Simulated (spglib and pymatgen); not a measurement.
Sr$_{2}$SiO$_{4}$: a form to analyse

Sr2SiO4: monoclinic, a = 5.6807 Å, b = 7.0973 Å, c = 11.0135 Å, α = 90.00°, β = 117.86°, γ = 90.00°.

Task: Compute d for (3 -2 -1) and (-1 2 -1) and their interplanar angle.

Result: d(3 -2 -1) = 1.602 Å, d(-1 2 -1) = 2.593 Å, angle between normals 149.3°; both lie in the zone [111].

Task: Give the spacings of the planes (3 -2 2) and (3 -2 1) and the angle between them.

Result: d(3 -2 2) = 1.298 Å, d(3 -2 1) = 1.408 Å, angle between normals 6.5°; both lie in the zone [230].

Task: Compute d for (221) and (1 -1 3) and their interplanar angle.

Result: d(221) = 1.867 Å, d(1 -1 3) = 2.173 Å, angle between normals 55.9°; both lie in the zone [7 -5 -4].

Structure: Materials Project mp-18510, relaxed with DFT. Analysis: spglib and pymatgen, 0.01 Å.
